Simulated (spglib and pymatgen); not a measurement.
Simulated powder pattern, Cu Kα1, λ = 1.54056 Å (kinematic, ideal powder, no thermal factors, no anomalous dispersion; the 14 strongest lines at most, above 1 %, up to 2θ = 90°):

```csv
2θ (°),I/Imax (%)
14.65,19
28.91,74
29.55,24
31.59,77
32.01,100
33.75,76
40.53,29
40.56,16
46.03,25
50.83,79
55.39,36
58.76,24
61.09,38
87.78,18
```

Problem. To which candidate does the pattern belong?
A. Ca3SiO5, R3m, hexagonal axes (No. 160), a = b = 7.1798 Å, c = 25.4651 Å, α = β = 90.00°, γ = 120.00°
B. BaSiO3, P2₁2₁2₁ (No. 19), a = 4.6380 Å, b = 5.6917 Å, c = 12.7079 Å, α = β = γ = 90.00°
C. CaSiO3, P2₁/c (No. 14), a = 7.0842 Å, b = 7.3254 Å, c = 15.4346 Å, α = γ = 90.00°, β = 95.46°
D. CaMnO3, Pnma (No. 62), a = 5.3990 Å, b = 7.5715 Å, c = 5.3334 Å, α = β = γ = 90.00°

Solution. A, Ca3SiO5, R3m, hexagonal axes (No. 160), a = b = 7.1798 Å, c = 25.4651 Å, α = β = 90.00°, γ = 120.00°

Other candidates: BaSiO3, DFT-relaxed, Materials Project mp-7339; CaSiO3, DFT-relaxed, Materials Project mp-5733; CaMnO3, DFT-relaxed, Materials Project mp-19201.

Structure: Materials Project mp-558273, relaxed with DFT. Analysis: spglib and pymatgen, 0.01 Å.
